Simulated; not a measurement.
# BaZnCu in the AlB2 type: phonon-mediated transition temperature, part 2 of 2

Wanted: λ, ω_log and Tc of BaZnCu in the AlB2 type. The cell shown first is a relaxed one, from steps not shown here.

DFT PBE, scalar-relativistic, plane waves, PAW; PAW set soft_1.

So far, coupling constant λ: step 2 (coupling and resistivity: q 3×3×2, k 6×6×6, scattering 8×8×8) 0.386. Also log mean phonon energy ħω_log (meV): step 2 8.65.

The structure was built from a prototype and need not be the compound's stable phase.

### Step 3. Coupling and resistivity: scattering mesh 12×12×12

The next rung changes the scattering mesh, which samples the Fermi surface.

input.yaml

```yaml
crystal:
  lattice:
    - [4.5228939374, 2.8211e-06, 0.0]
    - [-2.2614494119, 3.9169396378, 0.0]
    - [0.0, 0.0, 4.5591611651]
  atoms:
    - { symbol: Ba, position: [0.0, 0.0, 0.0] }
    - { symbol: Zn, position: [0.3333333333, 0.6666666667, 0.5] }
    - { symbol: Cu, position: [0.6666666667, 0.3333333333, 0.5] }
kpoints:
  mp_grid: { grid: [6, 6, 6] }
hamiltonian:
  xc: pbe
  pseudopotentials: { kind: paw, paw: { folder: soft_1 } }
scf:
  occupations: { method: methfessel_paxton, width: 0.2 }
output:
  eigenvalues: true
phonons:
  method: dfpt
  qmesh: [3, 3, 2]
  temperatures: { t_max: 1000, t_step: 50 }
  qpath:
    path:
      - [[0.0, 0.0, 0.0], [0.5, 0.0, 0.0], [0.33333333, 0.33333333, 0.0], [0.0, 0.0, 0.0], [0.0, 0.0, 0.5], [0.5, 0.0, 0.5], [0.33333333, 0.33333333, 0.5], [0.0, 0.0, 0.5]]
      - [[0.5, 0.0, 0.5], [0.5, 0.0, 0.0]]
      - [[0.33333333, 0.33333333, 0.5], [0.33333333, 0.33333333, 0.0]]
    npoints: 10
  electrical_resistivity:
    mesh: [12, 12, 12]
    temperatures: [20.0, 50.0, 77.0, 100.0, 150.0, 200.0, 300.0, 400.0, 600.0, 800.0]
  superconductivity: { mesh: [12, 12, 12] }
```

The run is started by

```bash
$ dft run input.yaml --threads 4 --pin off --max-ram 12288MiB --backend cpu --events-out ev --progress --plain --runs-dir out
```

Numbers of over 12 decimals in the logs are rounded to 6 here.

Log:

```text
[...]
Crystal: 3 atoms, lattice volume = 80.770 Å³
Basis set: ecut = 420 eV, 1581 PW (Γ), exchange–correlation on 64×64×64 points (8 copies of the dense FFT grid, shifted against one another)
Bands: 25, of which v1, the nominal top of the filled ones, is band 21 counted from 1 (20 counted from 0)
Symmetry: 12 space group operations
k-points: 28 of 216 (time reversal used)
[...]
SCF iter   1: F=—  HF=-15909.564237 eV  |F-HF|=—  |Δ(HF+E_count)|=         —  Δρ=7.66e-1  dr2=4.20e2  ethr=3.10e-3  ⟨swp⟩=8.5  Hψ=8409  notcnv=0
[...]
SCF iter  17: F=-15894.287364 eV  HF=-15894.287364 eV  |F-HF|=3.64e-12  |Δ(HF+E_count)|=    0.00e0  S|Δr|=    0.00e0  Δρ=7.87e-8  dr2=6.69e-12  ethr=1.00e-12  ⟨swp⟩=12.5  Hψ=4692  notcnv=0
SCF 1 converged in 17 iterations: F = -15894.287364 eV  dr2 = 6.69e-12
[...]
NSCF: frozen V_eff on 28 k-points
[...]
Bands: 29, of which v1, the nominal top of the filled ones, is band 21 counted from 1 (20 counted from 0)
SCF iter   1: F=—  HF=-15909.564237 eV  |F-HF|=—  |Δ(HF+E_count)|=         —  Δρ=7.66e-1  dr2=4.20e2  ethr=3.10e-3  ⟨swp⟩=8.5  Hψ=4674  notcnv=0
[...]
SCF iter  17: F=-15894.287364 eV  HF=-15894.287364 eV  |F-HF|=1.82e-12  |Δ(HF+E_count)|=    0.00e0  S|Δr|=    0.00e0  Δρ=7.89e-8  dr2=6.72e-12  ethr=1.00e-12  ⟨swp⟩=2.0  Hψ=1945  notcnv=0
SCF 2 converged in 17 iterations: F = -15894.287364 eV  dr2 = 6.72e-12
[...]
SCF converged after 17 iterations
[...]
Free energy (F): -15894.287364 eV
[...]
Internal energy: -15894.283176 eV  (E = F + TS)
E sigma→0 (E₀):  -15894.286317 eV
Entropy (-TS):   -0.004189 eV (-1.396 meV/atom)
Fermi energy:    8.865435 eV
[...]
--- Band table (eV; the first three rows and the last of 28) ---
  k-point 0: bands = [... 17 lower, 6.2695, 6.2695, 9.7520, 9.8389, 9.8389, 10.6425, 11.8383, 13.2420, ... 4 higher]
  k-point 1: bands = [... 17 lower, 6.2691, 6.2691, 8.8592, 10.0524, 10.0524, 11.1710, 12.0115, 12.4646, ... 4 higher]
  k-point 2: bands = [... 17 lower, 6.2550, 6.2550, 7.4857, 10.6681, 10.6681, 11.7369, 11.7369, 12.2717, ... 4 higher]
  k-point 27: bands = [... 17 lower, 6.3639, 6.3682, 6.6004, 9.1950, 9.2726, 9.5788, 13.3111, 14.2074, ... 4 higher]
[...]
ASR residual: 5.713e-5 → 0.000e0 eV/Å²; symmetrization residual: 6.601e-7 eV/Å²
  ASR residual per site (eV/Å²): 1.13e-5 5.71e-5 4.32e-5
  Γ frequencies (cm⁻¹): 0.00 0.00 0.00 88.32 88.32 94.53 113.83 134.48 134.48
--- Phonons (arbitrary-q DFPT): 6 irreducible q on the 3×3×2 mesh ---
[...]
interpolated dispersion: 93 rows × 9 modes
[...]
--- Electrical resistivity: potentials and phonons of a 3×3×2 supercell ---
[...]
at the Fermi level of each mesh (of a tensor a third of its trace):
[...]
12×12×12                     0.9018              4.6543    0.3970    0.4013           8.270
          6×6×6                     0.9007              4.4854    0.3815    0.4046           8.829
          3×3×3                     0.8262              3.6142    0.3575    0.3684           8.332
  resistivity on the deck's mesh, µΩ·cm:
[...]
20.00     1.9683e-1              no     1.7868e-1     1.7868e-1     2.3312e-1       2.9143e-1         2.0873e-1
     50.00      2.2824e0              no      2.0196e0      2.0196e0      2.8081e0        2.4961e0          2.3190e0
     77.00      4.6626e0              no      4.1292e0      4.1292e0      5.7292e0        4.8510e0          4.7372e0
    100.00      6.6309e0              no      5.8777e0      5.8777e0      8.1372e0        6.8164e0          6.7402e0
    150.00      1.0735e1              no      9.5258e0      9.5258e0      1.3153e1        1.0964e1          1.0917e1
    200.00      1.4737e1              no      1.3088e1      1.3088e1      1.8035e1        1.5037e1          1.4989e1
    300.00      2.2703e1              no      2.0191e1      2.0191e1      2.7727e1        2.3174e1          2.3091e1
    400.00      3.0739e1              no      2.7365e1      2.7365e1      3.7489e1        3.1403e1          3.1259e1
    600.00      4.7085e1              no      4.1930e1      4.1930e1      5.7395e1        4.8195e1          4.7866e1
    800.00      6.3743e1              no      5.6687e1      5.6687e1      7.7854e1        6.5474e1          6.4793e1
[...]
vibrations of 18 cells: unjudged by the run; compare a larger repeat
[...]
--- Superconductivity: potentials and phonons of a 3×3×2 supercell ---
           mesh         λ    ħω_log (meV)  μ* declared at (meV)
       12×12×12    0.3970           8.270               10.157
          6×6×6    0.3815           8.829               10.382
          3×3×3    0.3575           8.332                9.597
  λ by the species' shares of the modes' patterns: Ba 0.1664, Zn 0.1176, Cu 0.1130
[...]
0.08      0.604         0.614         0.544         0.544         0.607         0.607          0.607
      0.10      0.386         0.392         0.335         0.335         0.386         0.386          0.386
      0.12      0.226         0.229         0.190         0.190         0.228         0.228          0.228
      0.13      0.165         0.168         0.137         0.137         0.169         0.169          0.169
      0.14      0.117         0.118    none_found    none_found         0.122         0.123          0.122
      0.16      0.051         0.052    none_found    none_found    none_found    none_found     none_found
      0.20      0.004         0.004    none_found    none_found    none_found    none_found     none_found
  none_found: no transition down to 0.1 K
[...]
vibrations of 18 cells: unjudged by the run; compare a larger repeat
[...]
```

Wall time 17 min (4 threads of Arm Neoverse V2, shared host); peak memory 7.3 GiB.

This step gave:

| Property | Result |
| --- | --- |
| resistivity at 300 K | 22.7 μΩ cm, mean of the axes |
| coupling constant λ | 0.397 |
| density of states at the Fermi level | 0.9018 states/eV a spin and cell |
| log mean phonon energy ħω_log | 8.27 meV |
| transport coupling constant λ_tr | 0.4145, 0.4145, 0.3748 (xx, yy, zz) |
| Drude plasma energy | 4.938, 4.938, 4.026 eV (xx, yy, zz) |
| resistivity times mean free path | 14.08, 14.08, 17.16 × 10⁻¹⁶ Ω m² (xx, yy, zz) |
| second-moment phonon energy ħω₂ | 10.16 meV |

An empty cell: under 1 mK by a formula, or no transition down to the floor of the Eliashberg search. Transition temperatures:

```csv
μ*,McMillan Tc (K),Allen–Dynes Tc (K),isotropic Fermi-surface Tc (K),isotropic full bandwidth Tc (K),anisotropic Fermi-surface Tc (K),anisotropic full bandwidth Tc (K),anisotropic narrow window Tc (K)
0.08,0.604,0.614,0.544,0.544,0.607,0.607,0.607
0.1,0.386,0.392,0.335,0.335,0.386,0.386,0.386
0.12,0.226,0.229,0.19,0.19,0.228,0.228,0.228
0.13,0.165,0.168,0.137,0.137,0.169,0.169,0.169
0.14,0.117,0.118,-,-,0.122,0.123,0.122
0.16,0.0513,0.052,-,-,-,-,-
0.2,0.0043,0.00435,-,-,-,-,-
```

For the coupling constant λ, step 2 gave 0.386; this run, with scattering mesh 12×12×12, gives 0.397 (+3 %).

### Step 4. Electron–phonon run: q 3×3×2, k 9×9×6, scattering 12×12×12

The next rung changes the k mesh of the density and its response.

input.yaml: that of step 3 with these lines changed.

```diff
@@ -10,3 +10,3 @@
 kpoints:
-  mp_grid: { grid: [6, 6, 6] }
+  mp_grid: { grid: [9, 9, 6] }
 hamiltonian:
```

The mesh is denser.

Log:

```text
[...]
Crystal: 3 atoms, lattice volume = 80.770 Å³
Basis set: ecut = 420 eV, 1581 PW (Γ), exchange–correlation on 64×64×64 points (8 copies of the dense FFT grid, shifted against one another)
Bands: 25, of which v1, the nominal top of the filled ones, is band 21 counted from 1 (20 counted from 0)
Symmetry: 12 space group operations
k-points: 48 of 486 (time reversal used)
[...]
SCF iter   1: F=—  HF=-15909.562306 eV  |F-HF|=—  |Δ(HF+E_count)|=         —  Δρ=7.66e-1  dr2=4.19e2  ethr=3.10e-3  ⟨swp⟩=8.6  Hψ=14522  notcnv=0
[...]
SCF iter  18: F=-15894.287823 eV  HF=-15894.287823 eV  |F-HF|=0.00e0  |Δ(HF+E_count)|=  1.82e-12  S|Δr|=    0.00e0  Δρ=5.26e-8  dr2=1.92e-12  ethr=1.00e-12  ⟨swp⟩=5.0  Hψ=4871  notcnv=0
SCF 1 converged in 18 iterations: F = -15894.287823 eV  dr2 = 1.92e-12
[...]
WARN: eigensolver did not converge (k=17): 1 band(s) unlocked after 20 sweeps at ethr=2.55e-12 eV (storage-precision floor; scheduled 1.00e-12 eV) (lowest unlocked band 28, counted from 0; max residual 2.98e-6 eV among the unlocked bands, 2.98e-6 eV over every band; other slots of this pass that fall short are told together in one closing line; warning suppressed until the next SCF loop or pass starts)
WARN: eigensolver did not converge in 2 slots of this pass, the one above among them; of largest residual over every band (k=40): 1 band(s) unlocked (lowest unlocked band 28, counted from 0; max residual 4.90e-6 eV among the unlocked bands, 4.90e-6 eV over every band); of lowest unlocked band (k=17): band 28
[...]
Bands: 29, of which v1, the nominal top of the filled ones, is band 21 counted from 1 (20 counted from 0)
SCF iter   1: F=—  HF=-15909.562306 eV  |F-HF|=—  |Δ(HF+E_count)|=         —  Δρ=7.66e-1  dr2=4.19e2  ethr=3.10e-3  ⟨swp⟩=8.6  Hψ=8082  notcnv=0
[...]
SCF iter  18: F=-15894.287823 eV  HF=-15894.287823 eV  |F-HF|=7.28e-12  |Δ(HF+E_count)|=  1.09e-11  S|Δr|=    0.00e0  Δρ=5.21e-8  dr2=1.90e-12  ethr=1.00e-12  ⟨swp⟩=2.0  Hψ=2565  notcnv=0
SCF 2 converged in 18 iterations: F = -15894.287823 eV  dr2 = 1.90e-12
[...]
SCF converged after 18 iterations
[...]
Free energy (F): -15894.287823 eV
[...]
Internal energy: -15894.287817 eV  (E = F + TS)
E sigma→0 (E₀):  -15894.287822 eV
Entropy (-TS):   -0.000006 eV (-0.002 meV/atom)
Fermi energy:    8.956969 eV
[...]
--- Band table (eV; the first three rows and the last of 48) ---
  k-point 0: bands = [... 17 lower, 6.2649, 6.2649, 9.7532, 9.8428, 9.8428, 10.6491, 11.8439, 13.2375, ... 4 higher]
  k-point 1: bands = [... 17 lower, 6.2641, 6.2641, 8.8686, 10.0562, 10.0562, 11.1658, 12.0180, 12.4540, ... 4 higher]
  k-point 2: bands = [... 17 lower, 6.2503, 6.2503, 7.4981, 10.6722, 10.6722, 11.7244, 11.7244, 12.2630, ... 4 higher]
  k-point 47: bands = [... 17 lower, 6.3443, 6.3714, 6.5813, 9.2116, 9.2500, 9.5961, 13.3256, 14.2000, ... 4 higher]
[...]
ASR residual: 5.392e-5 → 0.000e0 eV/Å²; symmetrization residual: 5.589e-7 eV/Å²
  ASR residual per site (eV/Å²): 2.57e-6 1.63e-5 5.39e-5
  Γ frequencies (cm⁻¹): 0.00 0.00 0.00 90.73 90.73 92.89 112.72 133.86 133.86
--- Phonons (arbitrary-q DFPT): 6 irreducible q on the 3×3×2 mesh ---
[...]
interpolated dispersion: 93 rows × 9 modes
[...]
--- Electrical resistivity: potentials and phonons of a 3×3×2 supercell ---
[...]
at the Fermi level of each mesh (of a tensor a third of its trace):
[...]
12×12×12                     0.9193              4.6449    0.4088    0.4117           8.086
          6×6×6                     0.8998              4.4960    0.3855    0.4076           8.750
          3×3×3                     0.8296              3.6305    0.3618    0.3731           8.289
  resistivity on the deck's mesh, µΩ·cm:
[...]
20.00     2.0745e-1              no     1.8876e-1     1.8876e-1     2.4482e-1       3.0838e-1         2.1983e-1
     50.00      2.3541e0              no      2.0897e0      2.0897e0      2.8829e0        2.5754e0          2.3925e0
     77.00      4.7936e0              no      4.2558e0      4.2558e0      5.8693e0        4.9895e0          4.8725e0
    100.00      6.8087e0              no      6.0466e0      6.0466e0      8.3328e0        7.0011e0          6.9240e0
    150.00      1.1001e1              no      9.7678e0      9.7678e0      1.3466e1        1.1235e1          1.1192e1
    200.00      1.5077e1              no      1.3383e1      1.3383e1      1.8465e1        1.5381e1          1.5341e1
    300.00      2.3170e1              no      2.0560e1      2.0560e1      2.8389e1        2.3642e1          2.3573e1
    400.00      3.1318e1              no      2.7788e1      2.7788e1      3.8377e1        3.1979e1          3.1856e1
    600.00      4.7865e1              no      4.2437e1      4.2437e1      5.8722e1        4.8971e1          4.8673e1
    800.00      6.4699e1              no      5.7243e1      5.7243e1      7.9611e1        6.6422e1          6.5788e1
[...]
vibrations of 18 cells: unjudged by the run; compare a larger repeat
[...]
--- Superconductivity: potentials and phonons of a 3×3×2 supercell ---
           mesh         λ    ħω_log (meV)  μ* declared at (meV)
       12×12×12    0.4088           8.086               10.075
          6×6×6    0.3855           8.750               10.353
          3×3×3    0.3618           8.289                9.571
  λ by the species' shares of the modes' patterns: Ba 0.1727, Zn 0.1198, Cu 0.1163
[...]
0.08      0.677         0.689         0.608         0.609         0.674         0.675          0.675
      0.10      0.445         0.452         0.385         0.385         0.439         0.439          0.439
      0.12      0.269         0.273         0.225         0.226         0.267         0.267          0.267
      0.13      0.202         0.205         0.166         0.167         0.202         0.202          0.202
      0.14      0.146         0.148         0.119         0.120         0.149         0.150          0.149
      0.16      0.069         0.070    none_found    none_found    none_found    none_found     none_found
      0.20      0.007         0.007    none_found    none_found    none_found    none_found     none_found
  none_found: no transition down to 0.1 K
[...]
vibrations of 18 cells: unjudged by the run; compare a larger repeat
[...]
```

Elapsed: 22 min, on 4 threads; peak memory 7.3 GiB.

This step gave:

```yaml
zero_point_energy: 0.04901 eV/cell
highest_frequency_solved_or_plainly_interpolated: 140.1 cm⁻¹
resistivity_at_300_k: 23.17 μΩ cm, mean of the axes
coupling_constant_lambda: 0.4088
density_of_states_at_the_fermi_level: 0.9193 states/eV a spin and cell
log_mean_phonon_energy_omega_log: 8.086 meV
transport_coupling_constant_lambda_tr: 0.426, 0.426, 0.383 (xx, yy, zz)
drude_plasma_energy: 4.921, 4.921, 4.038 eV (xx, yy, zz)
resistivity_times_mean_free_path: 14.11, 14.11, 16.81 × 10⁻¹⁶ Ω m² (xx, yy, zz)
second_moment_phonon_energy_omega: 10.07 meV
```

An empty cell: under 1 mK by a formula, or no transition down to the floor of the Eliashberg search. Transition temperatures:

```csv
μ*,McMillan Tc (K),Allen–Dynes Tc (K),isotropic Fermi-surface Tc (K),isotropic full bandwidth Tc (K),anisotropic Fermi-surface Tc (K),anisotropic full bandwidth Tc (K),anisotropic narrow window Tc (K)
0.08,0.677,0.689,0.608,0.609,0.674,0.675,0.675
0.1,0.445,0.452,0.385,0.385,0.439,0.439,0.439
0.12,0.269,0.273,0.225,0.226,0.267,0.267,0.267
0.13,0.202,0.205,0.166,0.167,0.202,0.202,0.202
0.14,0.146,0.148,0.119,0.12,0.149,0.15,0.149
0.16,0.0687,0.0696,-,-,-,-,-
0.2,0.00738,0.00746,-,-,-,-,-
```

The Eliashberg function α²F has structure finer than the step of the table below, so its rows give means over 0.5 meV, whole bins alone (the curve runs from 0.068 to 17.3 meV). Peaks (meV: height): α²F 7.66: 0.245, 10.23: 0.327, 10.91: 0.403, 12.13: 0.337, 12.67: 0.572, 16.60: 0.739; α²F tr 7.66: 0.281, 8.33: 0.218, 10.23: 0.341, 10.91: 0.452, 12.13: 0.378, 12.67: 0.698, 16.60: 0.836.

The Eliashberg function α²F by phonon energy; means over each step:

```csv
phonon energy (meV),α²F,α²F tr
0.5,1.4e-4,1.5e-5
1.0,0.00170,3.0e-4
1.5,0.00736,0.00171
2.0,0.0133,0.00429
2.5,0.0191,0.00830
3.0,0.0252,0.0129
3.5,0.0313,0.0186
4.0,0.0374,0.0250
4.5,0.0442,0.0330
5.0,0.0545,0.0443
5.5,0.0714,0.0626
6.0,0.139,0.148
6.5,0.125,0.126
7.0,0.136,0.127
7.5,0.193,0.206
8.0,0.157,0.177
8.5,0.133,0.150
9.0,0.0938,0.0968
9.5,0.101,0.0991
10.0,0.182,0.183
10.5,0.205,0.224
11.0,0.220,0.241
11.5,0.105,0.135
12.0,0.190,0.215
12.5,0.294,0.347
13.0,0.261,0.320
13.5,0.0363,0.0505
14.0,0.0113,0.0134
14.5,0.0118,0.0164
15.0,0.0397,0.0460
15.5,0.119,0.136
16.0,0.0993,0.132
16.5,0.386,0.438
17.0,0.211,0.241
```

The Eliashberg function α²F has structure finer than the step of the table below, so its rows give means over 1 meV, whole bins alone (the curve runs from 0.068 to 17.3 meV). Peaks (meV: height): α²F 10.9: 0.403, 12.1: 0.337, 12.7: 0.572, 16.6: 0.739; Ba 7.7: 0.184, 8.3: 0.137, 10.9: 0.112, 12.7: 0.133; Zn 10.2: 0.063, 12.1: 0.205, 12.7: 0.340, 16.6: 0.428; Cu 10.2: 0.189, 10.9: 0.246, 12.9: 0.133, 16.6: 0.291.

Eliashberg function α²F against phonon energy; means over each step:

```csv
phonon energy (meV),α²F,Ba,Zn,Cu
1,0.00237,0.00126,5.7e-4,5.6e-4
2,0.0132,0.00708,0.00315,0.00301
3,0.0252,0.0138,0.00587,0.00556
4,0.0374,0.0211,0.00840,0.00785
5,0.0551,0.0326,0.0119,0.0107
6,0.122,0.0734,0.0283,0.0206
7,0.139,0.0985,0.0250,0.0156
8,0.173,0.127,0.0247,0.0218
9,0.0999,0.0602,0.0148,0.0249
10,0.161,0.0439,0.0283,0.0888
11,0.192,0.0583,0.0235,0.110
12,0.170,0.0261,0.0819,0.0616
13,0.242,0.0436,0.128,0.0704
14,0.0145,0.00168,0.0113,0.00154
15,0.0522,0.00512,0.0361,0.0109
16,0.130,0.00657,0.0788,0.0446
```

Anisotropic full-bandwidth solution, weighted at the Fermi level. Gaps:

```csv
mu*,T (K),mean gap (meV),5 % (meV),95 % (meV),mean Z
0.1,0.11,0.0645,0.0534,0.0843,1.41
0.1,0.22,0.0615,0.0509,0.0803,1.41
0.1,0.329,0.0495,0.0411,0.0645,1.41
0.1,0.395,0.0334,0.0278,0.0435,1.41
0.13,0.0506,0.0294,0.0236,0.0394,1.41
0.13,0.101,0.0279,0.0224,0.0375,1.41
0.13,0.152,0.0224,0.0181,0.03,1.41
0.13,0.182,0.0151,0.0122,0.0202,1.41
```

Table of dTc/da2F by phonon energy:

```csv
phonon energy (meV),dTc/da2F (K/meV)
1,-
2,2.31
3,1.75
4,1.41
5,1.18
6,1.01
7,0.883
8,0.782
9,0.700
10,0.633
11,0.576
12,0.528
13,0.486
14,0.450
15,0.418
16,0.391
17,0.365
```

Share of the Fermi-level states against lambda of a state:

```csv
lambda of a state,share of the Fermi-level states
0.262,0
0.282,0.0025
0.303,0.015
0.323,0.0162
0.344,0.0651
0.364,0.197
0.384,0.134
0.405,0.199
0.425,0.0917
0.446,0.132
0.466,0.0494
0.487,0.0263
0.507,0.0076
0.527,0.0204
0.548,0.0228
0.568,0.014
0.589,0.003
0.609,0.0038
0.630,2.0e-4
0.650,0
0.670,0
0.691,0
0.711,0
0.732,0
```

Against step 3 (now k-mesh 9×9×6), the coupling constant λ goes from 0.397 to 0.409 (+3 %), the free energy moves by -0.2 meV an atom and the highest frequency, solved or plainly interpolated goes from 137 cm⁻¹ to 140 cm⁻¹.

### Step 5. Summary of results

```json
{"meshes": "q 3×3×2, k 9×9×6, scattering 12×12×12", "coupling constant λ": "0.409", "log mean phonon energy ħω_log": "8.09 meV", "Allen–Dynes Tc at μ* = 0.1": "0.452 K", "Allen–Dynes Tc at μ* = 0.13": "0.205 K", "anisotropic Eliashberg Tc at μ* = 0.1": "0.439 K", "anisotropic Eliashberg Tc at μ* = 0.13": "0.202 K"}
```

**Reading.** In the last run (PBE, q 3×3×2, k 9×9×6, scattering 12×12×12), with λ = 0.41 and ħω_log = 8.09 meV, Tc at μ* = 0.13 is 0.20 K by McMillan's formula, 0.20 K by Allen and Dynes's and 0.20 K by the anisotropic Eliashberg equations. Raising μ* from 0.10 to 0.16 lowers the Allen–Dynes value from 0.45 to 0.070 K. The mean gap at a quarter of Tc gives 2Δ/k_B Tc = 3.38, against 3.53 in weak-coupling theory. The gap spreads from 0.024 to 0.039 meV over nine tenths of the Fermi surface. By the run's own test λ is not converged in the fine mesh: it moves by 6 % between the two finest. The run's transport test calls it not converged in the mesh; ρ(300 K) moves by 6 % in the component that moves most. Over the runs, λ takes the values 0.386, 0.397 and 0.409, in the order shown. The structure is a hand-built model. The compound is a prototype filled by a generator; whether it can be made, and whether it orders so, was not tested. μ* is a typed number, phonons are harmonic, and spin fluctuations are left out; at μ* = 0.13 McMillan's formula turns 1 % in λ into about 7.4 % in Tc.

[Logs are printed without paths, hosts, clocks, repeated set-up lines and the standing remarks that a program may print on its own settings, such as how far it seeks lower states.]

[Hosts, paths, dates, database ids (printed as entryN), source tags and the programs' standing remarks are cut or masked in the printed files.]
